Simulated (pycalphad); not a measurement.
An equivalent pycalphad script:

```python
from pycalphad import Database, equilibrium, calculate, variables as v
import numpy as np
db = Database('COST507.tdb')
comps = ['ZN', 'CU', 'VA']
phases = ['BCC_B2', 'CUZN_GAMMA', 'FCC_A1', 'HCP_A3', 'HCP_ZN', 'LIQUID']
eq = equilibrium(db, comps, phases, {v.X('CU'): 0.0092, v.T: np.arange(850, 299, -10), v.P: 101325, v.N: 1}, output=['HM', 'SM'])
```

CALPHAD calculation (pycalphad, COST 507 light-alloy database (1999)), 1 atm. These are 1990s assessments: newer ones move some temperatures and phases. Amounts are mole fractions of atoms. Diffusion is slow at the low end, where real alloys seldom reach equilibrium.

Results at three of the temperatures:

```
T = 730.00 K, P = 101325 Pa, N = 1 mol of atoms
G = -37110 J/mol, H = 18991 J/mol, S = 76.85 J/(mol K)  (SER reference)
chemical potentials (J/mol): Zn -36732, Cu -77865
phase             fraction      x(Zn)      x(Cu)
LIQUID              1.0000     0.9908     0.0092
```

```
T = 640.00 K, P = 101325 Pa, N = 1 mol of atoms
G = -30926 J/mol, H = 9118 J/mol, S = 62.57 J/(mol K)  (SER reference)
chemical potentials (J/mol): Zn -30562, Cu -70108
phase             fraction      x(Zn)      x(Cu)
HCP_ZN              1.0000     0.9908     0.0092
```

```
T = 600.00 K, P = 101325 Pa, N = 1 mol of atoms
G = -28460 J/mol, H = 7969 J/mol, S = 60.71 J/(mol K)  (SER reference)
chemical potentials (J/mol): Zn -28111, Cu -66056
phase             fraction      x(Zn)      x(Cu)
HCP_ZN              1.0000     0.9908     0.0092
```

Changes of the phase set, refined by bisection:

```json
[
 {"T (K)": "693.8", "phases above": "LIQUID", "phases below": "HCP_ZN + LIQUID"},
 {"T (K)": "693.6", "phases above": "HCP_ZN + LIQUID", "phases below": "HCP_ZN"},
 {"T (K)": "533.1", "phases above": "HCP_ZN", "phases below": "HCP_A3 + HCP_ZN"}
]
```

HCP_A3 is hcp; HCP_ZN is hcp (Zn). In Cu-Zn the hcp model also describes the ε phase near CuZn₄.
